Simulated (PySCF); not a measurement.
Gas-phase reaction: 3 SiBr₂ + H₂ → 2 SiHBr₃ + Si

Computed with PySCF and rigid-rotor harmonic-oscillator thermochemistry at 1 bar. The comparison is the NASA 1993 polynomial table, which mixes measured and estimated data. † marks an energy on the PBE0/def2-TZVP geometry and frequencies; other levels use their own. MP2 and CCSD(T) freeze the core. 6-31G* has spherical d functions here. Open shells (unrestricted): Si (multiplicity 3); the rest are closed-shell singlets. Spin-orbit splitting is ignored; it lowers the true energy and changes the entropy of Si. B3LYP is the form with VWN-RPA correlation. Br: all electrons, no relativistic terms. MP2 isn't extrapolated to the basis-set limit. CCSD(T) isn't extrapolated to the basis-set limit. The table's entry may be an old estimate for SiBr₂, SiHBr₃ (not checked at source).

```
level                ΔH°(298 K), kJ
-------------------  --------------
table                           1.1
B3LYP/6-31G*                   45.6
CCSD(T)/def2-TZVPP†           -26.0
M06-2X/def2-TZVP†              24.7
MP2/def2-TZVPP†               -52.9
PBE/def2-SVP                      …
PBE0/def2-SVP†                    …
PBE0/def2-TZVP                    …
ωB97M-V/def2-TZVP†             14.0
ωB97X-V/def2-TZVP†                …
```

Question: Some entries are withheld; supply them.

Answer: 
- PBE/def2-SVP, ΔH°(298 K), kJ: 43.9
- PBE0/def2-SVP†, ΔH°(298 K), kJ: -12.4
- PBE0/def2-TZVP, ΔH°(298 K), kJ: -11.2
- ωB97X-V/def2-TZVP†, ΔH°(298 K), kJ: -36.9
